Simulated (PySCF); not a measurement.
Gas-phase reaction: 6 AlH(CH3)2 = 3 Al2H6 + 2 C3H8 + 2 C3H4 (propyne)

Energies from PySCF, thermal terms from the rigid-rotor harmonic-oscillator model, ideal gas at 1 bar. † marks an energy on the PBE0/def2-TZVP geometry and frequencies; other levels use their own. MP2 and CCSD(T) freeze the core. All species are closed-shell singlets. B3LYP is the form with VWN-RPA correlation. Methyl groups turn as free rotors in AlH(CH3)2. AlH(CH3)2, Al2H6: computed as isolated molecules; such fragments, hydroxides, amides, oligomers or adducts are transient or little studied in the gas. MP2 isn't extrapolated to the basis-set limit; its ΔH°(298 K) is 418.4 kJ in def2-SVP and 503.4 kJ in def2-TZVPP. CCSD(T) isn't extrapolated to the basis-set limit; its ΔH°(298 K) is 369.8 kJ in def2-SVP and 470.5 kJ in def2-TZVPP. The harmonic model lacks anharmonicity and excited electronic states, which grow with temperature; levels with a mode under 35 cm⁻¹ are left out. Internal rotation in C3H8 is treated as a harmonic vibration of one conformer, which makes the entropy rough.

```csv
level,"ΔE electronic, kJ","ΔH°(298 K), kJ","ΔS°(298 K), J/K","ΔG°(1200 K), kJ"
B3LYP/def2-TZVP†,515,481,-10,484
CCSD(T)/def2-SVP†,404,370,-10,373
CCSD(T)/def2-TZVPP†,504,471,-10,474
HF/def2-TZVP†,447,413,-10,416
MP2/def2-TZVPP†,537,503,-10,506
PBE/def2-SVP,503,468,-12,472
ωB97M-V/def2-TZVP†,549,515,-10,518
```
ΔH° is lowest at CCSD(T)/def2-SVP† and highest at ωB97M-V/def2-TZVP†. No reference value is set beside these.
